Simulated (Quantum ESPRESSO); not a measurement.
# Quadrupole interaction in Sr$_{2}$ZrSnO$_{6}$ (changed cell)

```xyz
10
Lattice="0.0000 4.1944 4.0698 4.1944 0.0000 4.0698 4.1944 4.1944 0.0000" Properties=species:S:1:pos:R:3 pbc="T T T"
Sr     2.0972     2.0972     2.0349
Sr     6.2916     6.2916     6.1047
Zr     4.1944     4.1944     4.0698
Sn     0.0000     0.0000     0.0000
O      2.0908     4.1944     4.0698
O      6.2980     4.1944     4.0698
O      4.1944     2.0908     4.0698
O      4.1944     6.2980     4.0698
O      4.1944     4.1944     2.0233
O      4.1944     4.1944     6.1163
```
The cell was made here from a computed Materials Project entry: strained by -2 % along the cube axis and by +1 % across it, atoms relaxed (PBE without dispersion, pw.x of a modified build of Quantum ESPRESSO, symmetry kept). The parent is Sr2ZrSnO6 in Fm-3m; whether this form has been observed was not checked. Stability against distortions was not tested. The run has no spin polarisation.

Principal values are ordered |Vxx| ≤ |Vyy| ≤ |Vzz|, η = (Vxx − Vyy)/Vzz, and C_Q = eQVzz/h is given by its size. Cores are frozen. Against all-electron runs on small test molecules, this scheme's |Vzz| missed by −2 to +6 % on O. Sr, Zr, Sn had no test against all-electron runs. Spin–orbit coupling is left out, a limit on Sn.

Quadrupole moments taken as inputs (sizes, barn, from the tables of PySCF and pymatgen): ⁸⁷Sr 0.305, ⁹¹Zr 0.176, ¹⁷O 0.0256.

What do the calculations give at each independent site (field gradients by PBE PAW (JTH datasets; density from pw.x of Quantum ESPRESSO, gradients reconstructed from it by a script), 22.5 Ha, k-mesh 5×5×5 through Γ)?


| site | site symmetry | Vzz (10²¹ V/m²) | η_Q | ∣C_Q∣ (MHz) |
|---|---|---|---|---|
| Sr (atoms 1, 2) | -4m2 | -0.32 | 0.00 | 2.33 (⁸⁷Sr) |
| Zr (atom 3) | 4/mmm | -4.77 | 0.00 | 20.3 (⁹¹Zr) |
| Sn (atom 4) | 4/mmm | -5.83 | 0.00 | – |
| O1 (atoms 5, 6, 7, 8) | m2m | 4.00 | 0.19 | 2.48 (¹⁷O) |
| O2 (atoms 9, 10) | 4mm | 3.94 | 0.00 | 2.44 (¹⁷O) |
